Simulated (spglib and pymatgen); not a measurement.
```
Tb(SiAg)2
1.0
   -2.07077     2.07077     5.35902
    2.07077    -2.07077     5.35902
    2.07077     2.07077    -5.35902
Tb Si Ag
1 2 2
Direct
  0.00000   0.00000   0.00000
  0.60647   0.60647   0.00000
  0.39353   0.39353   0.00000
  0.75000   0.25000   0.50000
  0.25000   0.75000   0.50000
```

Q: Give the reciprocal lattice vectors (with 2π) and the volume of the Brillouin zone.

A: rows in 1/Å:
```
0.0000  1.5171  0.5862
1.5171  0.0000  0.5862
1.5171  1.5171  0.0000
```

Zone volume 2.699 Å⁻³.

Q: How many irreducible k-points remain of a Γ-centred 11×11×11 mesh, with time reversal?

A: 126 of 1331.

Structure: Materials Project mp-4614, relaxed with DFT. (spglib and pymatgen; tolerance 0.01 Å.)
